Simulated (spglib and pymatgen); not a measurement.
Space group I-42m (No. 121); a = b = 5.414 Å, c = 10.709 Å, α = β = γ = 90.00°

```
atom  site  symmetry       x       y       z
----  ----  --------  ------  ------  ------
Co      2a      -42m  0.0000  0.0000  0.0000
Cu      4d      -4..  0.0000  0.5000  0.2500
Sn      2b      -42m  0.0000  0.0000  0.5000
S       8i       ..m  0.2690  0.2690  0.3689
```

Problem. Do the factor-group analysis of the Γ-point phonons.

Solution. Point group -42m, 8 atoms in the primitive cell, 24 modes. Γ = 2A1 + A2 + 2B1 + 5B2 + 7E. Acoustic: B2 + E. IR active: 4B2 + 6E. Raman active: 2A1 + 2B1 + 4B2 + 6E. Silent: A2. (Labels as in phonopy's character tables, standard setting.)

The structure is the DFT-relaxed one (GGA, GGA+U or r2SCAN) of Materials Project entry mp-11770. Worked out with spglib and pymatgen to 0.01 Å.
